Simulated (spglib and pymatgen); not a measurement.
Space group P6₃mc (No. 186); a = 3.484 Å, b = 3.484 Å, c = 11.395 Å, α = 90.00°, β = 90.00°, γ = 120.00°

```csv
atom,site,symmetry,x,y,z
Na,2b,3m.,0.3333,0.6667,0.3939
Tl,2b,3m.,0.3333,0.6667,0.1157
O,2a,3m.,0.0000,0.0000,0.4904
```

All O atoms are moved by 0.15 Å along [110], the rest is kept.

What space group results, and how do the sites split?

Monoclinic, point group m (order 2, from 12), Pearson symbol mS12. Sites in one of the equivalent settings:

Space group Cc (No. 9); a = 3.484 Å, b = 6.035 Å, c = 11.395 Å, α = β = γ = 90.00°

```json
[
 {"atom": "Na", "site": "4a", "symmetry": "1", "x": "0.0000", "y": "0.6667", "z": "0.3939"},
 {"atom": "Tl", "site": "4a", "symmetry": "1", "x": "0.0000", "y": "0.6667", "z": "0.1157"},
 {"atom": "O", "site": "4a", "symmetry": "1", "x": "0.0430", "y": "0.0000", "z": "0.4904"}
]
```

Coordinates from mp-1220867 of the Materials Project (computed, not measured). Worked out with spglib and pymatgen to 0.01 Å.
